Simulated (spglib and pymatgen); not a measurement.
Space group Pnma (No. 62); a = 7.9053 Å, b = 4.6729 Å, c = 8.9618 Å, α = β = γ = 90.00°

| atom | site | symmetry | x | y | z |
|---|---|---|---|---|---|
| Ce | 4c | .m. | 0.4845 | 0.2500 | 0.1791 |
| Mg | 4c | .m. | 0.1537 | 0.7500 | 0.0660 |
| Sn | 4c | .m. | 0.2219 | 0.2500 | 0.8837 |

Task: Compute the powder pattern for neutron radiation (λ = 1.5401 Å).

Result: Simulated powder pattern, neutron, λ = 1.5401 Å (kinematic, ideal powder, no thermal factors, coherent scattering alone; the 30 strongest lines at most, above 1 %, up to 2θ = 90°):

```json
[
 {"2θ (°)": "29.81", "d (Å)": "2.993", "I/Imax (%)": "69", "hkl": "(112)"},
 {"2θ (°)": "30.11", "d (Å)": "2.964", "I/Imax (%)": "16", "hkl": "(202)"},
 {"2θ (°)": "31.24", "d (Å)": "2.860", "I/Imax (%)": "100", "hkl": "(211)"},
 {"2θ (°)": "31.99", "d (Å)": "2.794", "I/Imax (%)": "15", "hkl": "(103)"},
 {"2θ (°)": "35.47", "d (Å)": "2.528", "I/Imax (%)": "41", "hkl": "(301)"},
 {"2θ (°)": "35.63", "d (Å)": "2.517", "I/Imax (%)": "62", "hkl": "(013)"},
 {"2θ (°)": "37.46", "d (Å)": "2.398", "I/Imax (%)": "26", "hkl": "(113)"},
 {"2θ (°)": "38.49", "d (Å)": "2.336", "I/Imax (%)": "57", "hkl": "(020)"},
 {"2θ (°)": "39.63", "d (Å)": "2.271", "I/Imax (%)": "22", "hkl": "(302)"},
 {"2θ (°)": "40.52", "d (Å)": "2.224", "I/Imax (%)": "16", "hkl": "(311)"},
 {"2θ (°)": "42.53", "d (Å)": "2.123", "I/Imax (%)": "21", "hkl": "(213)"},
 {"2θ (°)": "50.88", "d (Å)": "1.792", "I/Imax (%)": "13", "hkl": "(123)"},
 {"2θ (°)": "53.33", "d (Å)": "1.716", "I/Imax (%)": "40", "hkl": "(321)"},
 {"2θ (°)": "56.43", "d (Å)": "1.629", "I/Imax (%)": "24", "hkl": "(322)"},
 {"2θ (°)": "57.41", "d (Å)": "1.603", "I/Imax (%)": "47", "hkl": "(314)"},
 {"2θ (°)": "61.37", "d (Å)": "1.509", "I/Imax (%)": "14", "hkl": "(323)+(420)"},
 {"2θ (°)": "62.84", "d (Å)": "1.477", "I/Imax (%)": "29", "hkl": "(511)"},
 {"2θ (°)": "63.29", "d (Å)": "1.468", "I/Imax (%)": "14", "hkl": "(106)"},
 {"2θ (°)": "64.33", "d (Å)": "1.446", "I/Imax (%)": "18", "hkl": "(132)"},
 {"2θ (°)": "65.13", "d (Å)": "1.431", "I/Imax (%)": "29", "hkl": "(231)"},
 {"2θ (°)": "65.66", "d (Å)": "1.420", "I/Imax (%)": "26", "hkl": "(512)"},
 {"2θ (°)": "66.06", "d (Å)": "1.413", "I/Imax (%)": "20", "hkl": "(315)+(414)"},
 {"2θ (°)": "66.76", "d (Å)": "1.400", "I/Imax (%)": "13", "hkl": "(125)"},
 {"2θ (°)": "67.77", "d (Å)": "1.381", "I/Imax (%)": "21", "hkl": "(033)"},
 {"2θ (°)": "76.57", "d (Å)": "1.243", "I/Imax (%)": "22", "hkl": "(126)"},
 {"2θ (°)": "79.91", "d (Å)": "1.199", "I/Imax (%)": "16", "hkl": "(226)"},
 {"2θ (°)": "82.47", "d (Å)": "1.168", "I/Imax (%)": "18", "hkl": "(040)"},
 {"2θ (°)": "84.02", "d (Å)": "1.151", "I/Imax (%)": "28", "hkl": "(334)"},
 {"2θ (°)": "85.87", "d (Å)": "1.131", "I/Imax (%)": "18", "hkl": "(524)+(042)"},
 {"2θ (°)": "88.74", "d (Å)": "1.101", "I/Imax (%)": "19", "hkl": "(531)"}
]
```

The structure is the DFT-relaxed one (GGA, GGA+U or r2SCAN) of Materials Project entry mp-1095568. Worked out with spglib and pymatgen to 0.01 Å.
